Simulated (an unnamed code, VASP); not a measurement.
# Si4NiPt3 (random alloy of the MnP-type NiSi-PtSi line, x = 0.75) in two plane-wave programs, part 2 of 2

Wanted: the spread between two codes on one cell, functional and k mesh. Of the first pair: The structure shown is the start of the unnamed-code relaxation below; VASP solves that cell, so the two are compared at the walk's first step.

VASP 6.6.1 and the unnamed code.

So far: The starting structure; the unnamed code: relaxation, PBE.

## 3. VASP: single point, PBE, start cell, pair 1

Level of this step: PBE, no spin polarisation; plane waves and PAW (Ni, Pt, Si) (VASP).

The same cell, functional, mesh and smearing now go to VASP, with its own data sets.

Lines of VASP's logs that name or quote its potential files are left out.

File INCAR:

```
SYSTEM = Si4NiPt3
PREC = Accurate
ENCUT = 520
EDIFF = 1E-06
NELM = 120
ISMEAR = -1
SIGMA = 0.1
LREAL = Auto
ALGO = Normal
GGA = PE
NBANDS = 272
LASPH = .TRUE.
LORBIT = 11
LWAVE = .FALSE.
LCHARG = .FALSE.
ISIF = 2
GGA_COMPAT = .FALSE.
KPAR = 8
```

File POSCAR:

```
Si4NiPt3
1.0
   11.0850000000      0.0000000000      0.0000000000
    0.0000000000      7.1200000000      0.0000000000
    0.0000000000      0.0000000000     11.8150000000
Ni Pt Si
8 24 32
Direct
    0.0068290483      0.1232865169      0.0928565383
    0.2534506089      0.1291151685      0.1527634363
    0.0055299955      0.1230758427      0.5935421075
    0.4948488949      0.3738904494      0.9050867541
    0.2454578259      0.8717837079      0.3431570038
    0.4965178169      0.8771348315      0.9058738891
    0.5048624267      0.6253932584      0.0938806602
    0.7472169599      0.8756460674      0.3449090140
    0.2441587731      0.3774297753      0.3398476513
    0.4992512404      0.3728651685      0.4067879814
    0.2444113667      0.3742556180      0.8446466356
    0.2523770862      0.1231039326      0.6562336014
    0.0041226883      0.6267275281      0.0942615320
    0.4957239513      0.8766432584      0.4076682184
    0.2555796121      0.6258005618      0.1577486246
    0.0041858367      0.6274578652      0.5942784596
    0.2424537664      0.8741432584      0.8451460008
    0.2535408209      0.6255196629      0.6569360982
    0.5032837167      0.1251264045      0.0926957258
    0.7473612991      0.3737359551      0.3458231062
    0.9968335589      0.3766713483      0.4044011849
    0.7542083897      0.1270786517      0.1546424037
    0.5038610735      0.1228230337      0.5959119763
    0.7496526838      0.3697752809      0.8458400339
    0.9990437528      0.3759550562      0.9042234448
    0.7554623365      0.1244943820      0.6552264071
    0.9955435273      0.8681601124      0.4080067711
    0.7578529544      0.6262359551      0.1560812526
    0.5078484438      0.6196629213      0.5926534067
    0.7477311682      0.8821067416      0.8433262802
    0.9961840325      0.8743539326      0.9084976725
    0.7533784393      0.6269101124      0.6557088447
    0.0889219666      0.1239185393      0.2952179433
    0.1585205232      0.3745224719      0.0418112569
    0.4105818674      0.3766432584      0.2048413034
    0.3415696888      0.1275280899      0.4575539568
    0.0874785747      0.1256601124      0.7961066441
    0.1618403248      0.3744662921      0.5418027931
    0.4091474966      0.3797471910      0.7067879814
    0.3383491204      0.1255337079      0.9602623783
    0.0881371222      0.6285252809      0.2941684300
    0.1599639152      0.8763764045      0.0431739314
    0.4125394677      0.8792696629      0.2104020313
    0.3369778981      0.6209410112      0.4558527296
    0.0898601714      0.6253370787      0.7921625053
    0.1611817772      0.8753370787      0.5452137114
    0.4126567433      0.8755196629      0.7060600931
    0.3383491204      0.6261938202      0.9568260686
    0.5890211998      0.1250842697      0.2909775709
    0.6610735228      0.3773735955      0.0418535760
    0.9111321606      0.3713061798      0.2066271689
    0.8365809653      0.1281460674      0.4573931443
    0.5872801083      0.1265449438      0.7946424037
    0.6593775372      0.3764606742      0.5413626746
    0.9119530898      0.3751264045      0.7063817182
    0.8393234100      0.1274438202      0.9579686839
    0.5892467298      0.6246629213      0.2933305121
    0.6584844384      0.8735533708      0.0416081253
    0.9109517366      0.8741713483      0.2075412611
    0.8391790708      0.6277668539      0.4570630554
    0.5871989175      0.6258848315      0.7941515023
    0.6628326567      0.8746910112      0.5422513754
    0.9115200722      0.8756741573      0.7071773170
    0.8393685160      0.6282584270      0.9573338976
```

File KPOINTS:

```
Automatic mesh
0
Gamma
2 3 2
0 0 0
```

Potentials, in the order of the species: Ni, Pt and Si (PBE family, release 64).

Started as:

```
mpirun -np 8 vasp_std
```

Numbers of over 12 decimals in the logs are rounded to 6 here.

Output:

```text
[banner, memory and clock lines left out]
running    8 mpi-ranks, on    1 nodes
[...]
|                                                                             |
|           W    W    AA    RRRRR   N    N  II  N    N   GGGG   !!!           |
|           W    W   A  A   R    R  NN   N  II  NN   N  G    G  !!!           |
|           W    W  A    A  R    R  N N  N  II  N N  N  G       !!!           |
|           W WW W  AAAAAA  RRRRR   N  N N  II  N  N N  G  GGG   !            |
|           WW  WW  A    A  R   R   N   NN  II  N   NN  G    G                |
|           W    W  A    A  R    R  N    N  II  N    N   GGGG   !!!           |
|                                                                             |
|     For optimal performance we recommend to set                             |
|       NCORE = 2 up to number-of-cores-per-socket                            |
|     NCORE specifies how many cores store one orbital (NPAR=cpu/NCORE).      |
|     This setting can greatly improve the performance of VASP for DFT.       |
|     The default, NCORE=1 might be grossly inefficient on modern             |
|     multi-core architectures or massively parallel machines. Do your        |
|     Unfortunately you need to use the default for GW and RPA                |
|     calculations (for HF NCORE is supported but not extensively tested      |
|     yet).                                                                   |
|                                                                             |

 LDA part: xc-table for (Slater+PW92), standard interpolation
 POSCAR, INCAR and KPOINTS ok, starting setup
[...]
entering main loop
       N       E                     dE             d eps       ncg     rms          rms(c)
DAV:   1     0.351205689275E+04    0.35121E+04   -0.19249E+05  4352   0.163E+03
DAV:   2     0.770588392678E+02   -0.34350E+04   -0.32372E+04  4376   0.393E+02
DAV:   3    -0.380416976879E+03   -0.45748E+03   -0.40596E+03  4800   0.134E+02
DAV:   4    -0.429411536354E+03   -0.48995E+02   -0.47677E+02  5712   0.456E+01
[...]
DAV:  25    -0.401756721309E+03    0.17419E-04   -0.44882E-05  5904   0.504E-02    0.334E-02
DAV:  26    -0.401756714277E+03    0.70319E-05   -0.14710E-05  4520   0.221E-02    0.740E-03
DAV:  27    -0.401756714876E+03   -0.59851E-06   -0.41589E-06  3648   0.127E-02
   1 F= -.40175671E+03 E0= -.40151714E+03  d E =-.479148E+00
```

Parts of OUTCAR (step 3):

```text
  Total        1.7586971     10.5391845      9.1993844     -0.3147549     -1.3214610      0.0729534
  in kB        3.0217060     18.1079035     15.8059255     -0.5407963     -2.2704687      0.1253449
  external PRESSURE =      12.3118450 kB  Pullay stress =       0.0000000 kB

 POSITION                                       TOTAL-FORCE (eV/Angst)
 -----------------------------------------------------------------------------------
      0.07570      0.87780      1.09710        -0.202948      0.052530      0.616616
      2.80950      0.91930      1.80490        -0.562471     -0.215976     -0.130230
      0.06130      0.87630      7.01270        -0.410246      0.109550      0.474630
      5.48540      2.66210     10.69360         0.313648      0.245768     -0.278435
      2.72090      6.20710      4.05440         0.269068      0.329414      0.491885
      5.50390      6.24520     10.70290         0.152003     -0.223065     -0.366240
      5.59640      4.45280      1.10920        -0.194179      0.041248      0.162390
      8.28290      6.23460      4.07510         0.159976      0.012120      0.374608
      2.70650      2.68730      4.01530         0.497201     -0.733898      0.568210
      5.53420      2.65480      4.80620        -0.369556      0.000578     -0.672801
      2.70930      2.66470      9.97950         1.158701      0.026462      0.445116
      2.79760      0.87650      7.75340        -0.756638      0.236886     -0.533465
      0.04570      4.46230      1.11370        -0.020064     -0.238066      0.482632
      5.49510      6.24170      4.81660         0.328791     -0.179480     -0.958181
[...]
-----------------------------------------------------------------------------------
    total drift:                                0.012388      0.015586      0.013573

  FREE ENERGIE OF THE ION-ELECTRON SYSTEM (eV)
  ---------------------------------------------------
  free  energy   TOTEN  =      -401.7567148760 eV

  energy  without entropy=     -401.2775667606  energy(sigma->0) =     -401.51714082

[... 1 further part left out ...]
```

This run has no spin polarisation, so a moment on Ni, if there is one, isn't seen.

## 4. Differences

Known differences besides the potentials themselves: the data sets hold 704 valence electrons in the unnamed code (on its default PAW (the set named soft_2) files) and 448 in VASP; the cutoff is 420 eV in the unnamed code and 520 eV in VASP (PREC = Accurate, projectors in real space). Total energies have different zeros and are not compared.

Forces on 10 of the 64 atoms, those with the largest forces and the largest differences (eV/Å; atoms numbered as in POSCAR):

```csv
atom,"unnamed code x, y, z","VASP x, y, z"
Pt17,"1.320, 0.128, 0.374","1.323, 0.128, 0.376"
Pt28,"-1.283, 0.264, -0.115","-1.283, 0.263, -0.121"
Si33,"0.434, -0.498, -1.381","0.425, -0.493, -1.370"
Si34,"0.507, -0.865, 0.750","0.510, -0.853, 0.741"
Si37,"-0.301, -0.220, -1.269","-0.297, -0.221, -1.264"
Si47,"0.196, -0.244, 1.224","0.189, -0.247, 1.218"
Si48,"1.112, -0.039, 0.534","1.089, -0.041, 0.530"
Si52,"0.557, -1.037, 0.473","0.559, -1.033, 0.473"
Si53,"-0.567, 0.006, 0.494","-0.548, 0.005, 0.485"
Si61,"-0.526, -0.011, 0.621","-0.509, -0.012, 0.612"
```

The forces differ by 5.8 meV/Å r.m.s., which is 1.1 % of the r.m.s. force of 0.507 eV/Å (both taken over all components).

## 5. The unnamed code: relaxation, PBE

This run makes the geometry at which the two programs are then compared. The cell compared in this pair holds 935.69 Å³, against 932.50 Å³ for the pair before.

The structure compared here is the end of the unnamed-code relaxation.

This is the run of step 2 again, met here at its other cell.

## 6. VASP: single point, PBE, relaxed cell, pair 2

The same cell, functional, mesh and smearing now go to VASP, with its own data sets.

INCAR, as its differences from that of step 3:

```diff
@@ -2,3 +2,3 @@
 PREC = Accurate
-ENCUT = 520
+ENCUT = 600
 EDIFF = 1E-06
```

File POSCAR:

```
Si4NiPt3
1.0
   11.0759630000     -0.0027360000      0.0068330000
   -0.0017580000      7.1084950000     -0.0034050000
    0.0072830000     -0.0056510000     11.8842240000
Ni Pt Si
8 24 32
Direct
    0.0054900000      0.1227300000      0.0978500000
    0.2530800000      0.1232100000      0.1547400000
    0.9989000000      0.1244200000      0.5957100000
    0.4997700000      0.3779400000      0.9053600000
    0.2486800000      0.8764700000      0.3422600000
    0.4990300000      0.8736100000      0.9066400000
    0.5013900000      0.6279200000      0.0918400000
    0.7516800000      0.8802000000      0.3453900000
    0.2517200000      0.3697600000      0.3430800000
    0.5011700000      0.3757000000      0.4017300000
    0.2558500000      0.3762300000      0.8486300000
    0.2467700000      0.1219500000      0.6520200000
    0.9988900000      0.6244900000      0.1000900000
    0.4993700000      0.8714000000      0.3989400000
    0.2527400000      0.6277200000      0.1518800000
    0.9961100000      0.6268300000      0.5986300000
    0.2545800000      0.8740000000      0.8494900000
    0.2472500000      0.6252200000      0.6532600000
    0.4970200000      0.1255300000      0.0947400000
    0.7534000000      0.3781900000      0.3469400000
    0.0023000000      0.3665600000      0.4058600000
    0.7519600000      0.1240300000      0.1542000000
    0.4982100000      0.1235100000      0.5955400000
    0.7474500000      0.3744300000      0.8491900000
    0.0024500000      0.3678500000      0.9074200000
    0.7499400000      0.1245200000      0.6531100000
    0.0011500000      0.8823700000      0.4026700000
    0.7462400000      0.6314200000      0.1538000000
    0.4969100000      0.6260200000      0.5964200000
    0.7467100000      0.8784400000      0.8496300000
    0.0013600000      0.8812500000      0.9089300000
    0.7460400000      0.6278700000      0.6549600000
    0.0938300000      0.1217400000      0.2789500000
    0.1627200000      0.3602400000      0.0469800000
    0.4132600000      0.3854600000      0.2028200000
    0.3374900000      0.1135700000      0.4539600000
    0.0824500000      0.1238200000      0.7819000000
    0.1592300000      0.3708800000      0.5431200000
    0.4186100000      0.3740700000      0.7163900000
    0.3357900000      0.1255700000      0.9644100000
    0.0920700000      0.6267900000      0.2940200000
    0.1623700000      0.8899300000      0.0476500000
    0.4051800000      0.8708000000      0.2057600000
    0.3344700000      0.6339400000      0.4556200000
    0.0894300000      0.6255000000      0.7956500000
    0.1663400000      0.8757400000      0.5324000000
    0.4192400000      0.8760300000      0.7190000000
    0.3516000000      0.6254600000      0.9587800000
    0.5915600000      0.1222700000      0.2924800000
    0.6520500000      0.3799000000      0.0404300000
    0.9170200000      0.3617900000      0.2072000000
    0.8411700000      0.1184400000      0.4597200000
    0.5837000000      0.1250700000      0.7987900000
    0.6602900000      0.3766900000      0.5412500000
    0.9113500000      0.3648400000      0.7066900000
    0.8426800000      0.1263400000      0.9655700000
    0.5812700000      0.6255000000      0.2805900000
    0.6515100000      0.8738900000      0.0401200000
    0.9094000000      0.8849700000      0.2093300000
    0.8375600000      0.6388400000      0.4549800000
    0.5845100000      0.6265000000      0.7993700000
    0.6662100000      0.8750700000      0.5308200000
    0.9123200000      0.8864700000      0.7090100000
    0.8390300000      0.6261400000      0.9598500000
```

KPOINTS is that of step 3.

Started as:

```
mpirun -np 8 vasp_std
```

Output:

```text
[banner, memory and clock lines left out]
running    8 mpi-ranks, on    1 nodes
[...]
[... a notice as in an earlier step ...]

 LDA part: xc-table for (Slater+PW92), standard interpolation
 POSCAR, INCAR and KPOINTS ok, starting setup
[...]
entering main loop
       N       E                     dE             d eps       ncg     rms          rms(c)
DAV:   1     0.382768347321E+04    0.38277E+04   -0.21021E+05  4352   0.182E+03
DAV:   2     0.125896369333E+03   -0.37018E+04   -0.35000E+04  4360   0.427E+02
DAV:   3    -0.375902547253E+03   -0.50180E+03   -0.44499E+03  4720   0.145E+02
DAV:   4    -0.432212932923E+03   -0.56310E+02   -0.54663E+02  5784   0.501E+01
[...]
DAV:  24    -0.404186878985E+03    0.54353E-05   -0.97828E-06  4504   0.282E-02    0.178E-02
DAV:  25    -0.404186876124E+03    0.28612E-05   -0.53955E-06  3792   0.146E-02    0.490E-03
DAV:  26    -0.404186875941E+03    0.18233E-06   -0.15743E-06  2728   0.447E-03
   1 F= -.40418688E+03 E0= -.40394207E+03  d E =-.489604E+00
```

From OUTCAR (step 6):

```text
  Total       -0.5174075     -0.8016764     -0.4366829     -0.0009596     -0.0418346     -0.0092598
  in kB       -0.8859589     -1.3727137     -0.7477340     -0.0016431     -0.0716336     -0.0158556
  external PRESSURE =      -1.0021355 kB  Pullay stress =       0.0000000 kB

 POSITION                                       TOTAL-FORCE (eV/Angst)
 -----------------------------------------------------------------------------------
      0.06130      0.87186      1.16249         0.008924     -0.001024     -0.005274
      2.80402      0.87427      1.84027         0.011313      0.004553     -0.000862
     11.06790      0.87834      7.08595         0.006925     -0.000290     -0.006878
      5.54136      2.68010     10.76163        -0.009084     -0.003524     -0.001127
      2.75532      6.22777      4.06621        -0.007731     -0.001710     -0.001715
      5.53231      6.20356     10.77515        -0.005699      0.005814     -0.002028
      5.55294      4.46168      1.09274         0.008232     -0.002064      0.008156
      8.32655      6.25289      4.10683        -0.008655     -0.003981     -0.005396
      2.78989      2.62581      4.07770        -0.007382     -0.001704      0.008776
      5.55321      2.66702      4.77639        -0.007379     -0.000431     -0.003654
      2.83930      2.66893     10.08578        -0.005786     -0.004023      0.004337
      2.73775      0.86252      7.75002         0.004151     -0.005018     -0.002053
     11.06330      4.43589      1.19419         0.004844      0.003010      0.000070
      5.53238      6.19072      4.74154        -0.005235     -0.001303      0.003489
[...]
-----------------------------------------------------------------------------------
    total drift:                               -0.007811      0.000025     -0.022329

  FREE ENERGIE OF THE ION-ELECTRON SYSTEM (eV)
  ---------------------------------------------------
  free  energy   TOTEN  =      -404.1868759414 eV

  energy  without entropy=     -403.6972723999  energy(sigma->0) =     -403.94207417

[... 1 further part left out ...]
```

The run ends at a pressure of -0.10 GPa, with forces up to 0.026 eV/Å.

## 7. Side by side

What differs besides the data sets and the points named for the pairs above, as far as they apply: the data sets hold 704 valence electrons in the unnamed code (on its default PAW (the set named soft_2) files) and 448 in VASP; the cutoff is 420 eV in the unnamed code and 600 eV in VASP (PREC = Accurate, projectors in real space). Total energies have different zeros and are not compared.

Both answers:

```csv
quantity,unnamed code,VASP,difference
pressure (GPa),0.00,-0.10,+0.10
```

The largest component of a force difference here is 23 meV/Å.

## 8. Results

```yaml
r_m_s_force_difference_single_point_pbe_start_cell_pair_1: 1.1 % of the r.m.s. force
difference_in_pressure_single_point_pbe_relaxed_cell_pair_2: 0.10 GPa
r_m_s_force_difference_single_point_pbe_relaxed_cell_pair_2: 6.1 meV/Å
```

In words: The r.m.s. force difference is 6.1 meV/Å (single point, PBE, relaxed cell, pair 2), within the 12 meV/Å picked in this series as the mark of a large difference. The data sets hold unlike numbers of valence electrons (704 in the unnamed code and 448 in VASP), so part of the differences may come from the potentials. How closely two codes agree says nothing of how well the functional describes the real material.

[Lines on the potential files, build, host, timing and source positions are cut from VASP's logs without a mark.]

[Logs are printed without paths, hosts, clocks, repeated set-up lines and the standing remarks that a program may print on its own settings, such as how far it seeks lower states.]

[Hosts, paths, dates, database ids (printed as entryN), source tags and the programs' standing remarks are cut or masked in the printed files.]

[VASP runs that did not converge can be left out without a line of their own.]
